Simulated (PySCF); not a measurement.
Gas-phase reaction: (CH3)3Si + 2 C3H6 (propylene) ⇌ Si + 3 C3H7 (n-propyl)

Energies from PySCF, thermal terms from the rigid-rotor harmonic-oscillator model, ideal gas at 1 bar. † marks an energy on the PBE0/def2-TZVP geometry and frequencies; other levels use their own. MP2 freezes the core. 6-31G* has spherical d functions here. Open shells (unrestricted): (CH3)3Si (multiplicity 2), Si (multiplicity 3), C3H7 (n-propyl) (multiplicity 2); the rest are closed-shell singlets. Spin-orbit splitting is ignored; it lowers the true energy and changes the entropy of Si. B3LYP is the form with VWN-RPA correlation. (CH3)3Si: computed as isolated molecules; such fragments, hydroxides, amides, oligomers or adducts are transient or little studied in the gas. MP2 isn't extrapolated to the basis-set limit.

MP2/def2-TZVPP† gives ΔH°(298 K) = 700 kJ.

**Question.** What do B3LYP/6-31G*, ωB97M-V/def2-TZVP†, M06-2X/def2-TZVP† give?

**Answer.** B3LYP/6-31G*: 622 kJ; ωB97M-V/def2-TZVP†: 686 kJ; M06-2X/def2-TZVP†: 694 kJ. For scale, ΔH°(298 K) is 700 kJ at this level, 686 kJ at ωB97M-V/def2-TZVP†, and runs from 408 to 760 kJ over the 19 levels computed.
